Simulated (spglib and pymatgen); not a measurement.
# Ho₂B₄C in Immm

Space group Immm (No. 71); a = 3.261 Å, b = 6.571 Å, c = 7.470 Å, α = 90.00°, β = 90.00°, γ = 90.00°

```tsv
atom	site	symmetry	x	y	z
Ho	4j	mm2	0.5000	0.0000	0.2335
B	4h	m2m	0.0000	0.1340	0.5000
B	4g	m2m	0.0000	0.2269	0.0000
C	2a	mmm	0.0000	0.0000	0.0000
```

**Question.** Do the factor-group analysis of the Γ-point phonons.

**Answer.** Point group mmm, 7 atoms in the primitive cell, 21 modes. Γ = 3Ag + 2B1g + B2g + 3B3g + 4B1u + 4B2u + 4B3u. Acoustic: B1u + B2u + B3u. IR active: 3B1u + 3B2u + 3B3u. Raman active: 3Ag + 2B1g + B2g + 3B3g. Silent: none. (Labels as in phonopy's character tables, standard setting.)

Structure: Materials Project mp-1025183, relaxed with DFT. By spglib and pymatgen, symprec 0.01 Å.
